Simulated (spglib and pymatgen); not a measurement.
Simulated powder pattern, Cu Kα1, λ = 1.54056 Å (kinematic, ideal powder, no thermal factors, no anomalous dispersion; the 14 strongest lines at most, above 1 %, up to 2θ = 90°):

| 2θ (°) | I/Imax (%) |
|---|---|
| 22.36 | 25 |
| 22.42 | 59 |
| 31.20 | 23 |
| 31.88 | 100 |
| 32.62 | 16 |
| 37.69 | 17 |
| 45.64 | 21 |
| 45.76 | 40 |
| 50.57 | 14 |
| 51.51 | 17 |
| 55.95 | 21 |
| 56.32 | 18 |
| 57.22 | 15 |
| 57.74 | 39 |

Q: Which structure gives this pattern?
(A) Na2NbF6, P4₂/mnm (No. 136), a = b = 4.9887 Å, c = 10.2595 Å, α = β = γ = 90.00°
(B) NaMnF3, Pnma (No. 62), a = 5.7283 Å, b = 7.9448 Å, c = 5.4855 Å, α = β = γ = 90.00°
(C) Na2Mn2Se3, C2/c (No. 15), a = 15.4852 Å, b = 13.9123 Å, c = 7.2768 Å, α = γ = 90.00°, β = 117.49°
(D) Na2SnF6, P4₂/mnm (No. 136), a = b = 5.0226 Å, c = 10.0306 Å, α = β = γ = 90.00°

A: B, NaMnF3, Pnma (No. 62), a = 5.7283 Å, b = 7.9448 Å, c = 5.4855 Å, α = β = γ = 90.00°

Other candidates: Na2SnF6, DFT-relaxed, Materials Project mp-8081; Na2NbF6, DFT-relaxed, Materials Project mp-9753; Na2Mn2Se3, DFT-relaxed, Materials Project mp-29745.

The structure is the DFT-relaxed one (GGA, GGA+U or r2SCAN) of Materials Project entry mp-560242. Analysis: spglib and pymatgen, 0.01 Å.
